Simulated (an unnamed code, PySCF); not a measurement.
This PySCF input computes a r2SCAN/def2-TZVPD energy:

```python
from pyscf import gto, scf, dft

mol = gto.M(
    atom='''
    Al    0.14693981    0.02900004    0.04566136
    H    -0.74395545   -1.40050870   -0.20653710
    H    -1.16626205    1.02350812   -0.38706056
    ''',
    basis='def2-tzvpd',
    charge=-1,
    spin=0,
    verbose=4,
)

mf = dft.RKS(mol, xc='r2scan').density_fit(auxbasis='def2-universal-jkfit')
mf.grids.level = 4
mf.conv_tol = 1e-9
mf.max_cycle = 100
mf.max_memory = 1500
mf.kernel()
if not mf.converged:
    mf = mf.newton()
    mf.kernel(mf.make_rdm1())
mf.analyze()
```

### Question
Write an input for the same energy in the unnamed code and say what it gives.

### Answer

Input for the unnamed code:
```yaml
crystal:
  periodic: [false, false, false]
  atoms:
    - {symbol: Al, position_ang: [0.14693981, 0.02900004, 0.04566136]}
    - {symbol: H, position_ang: [-0.74395545, -1.40050870, -0.20653710]}
    - {symbol: H, position_ang: [-1.16626205, 1.02350812, -0.38706056]}
basis:
  gaussian:
    orbitals: def2-TZVPD
hamiltonian:
  xc: {name: r2SCAN}
total_charge: -1
output: {forces: true}
```
It gives -243.56354 Eh, and PySCF -243.56358 Eh, a difference of 0.04 mEh, from the treatment of integrals and grids.
